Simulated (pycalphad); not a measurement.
# Effect of Li content in Mg-Li

Source of the numbers: pycalphad with the COST 507 light-alloy database (1999); pressure 1 atm. The database dates from 1999; later assessments differ in places, in temperatures and in the compounds included. Amounts are mole fractions of atoms. Diffusion is slow at the low end, where real alloys seldom reach equilibrium.

Q: One of these alloys has its liquidus at 588 K, its solidus at 519 K, and holds bcc 1.00 at 470 K. Which?
A) Mg-55.14Li (wt.%)
B) Mg-4.277Li (wt.%)
C) Mg-25.18Li (wt.%)
D) Mg-16.32Li (wt.%)

A: A, Mg-55.14Li (wt.%). The others: Mg-4.277Li (wt.%), liquidus 893, solidus 880; Mg-16.32Li (wt.%), liquidus 849, solidus 826; Mg-25.18Li (wt.%), liquidus 791, solidus 719
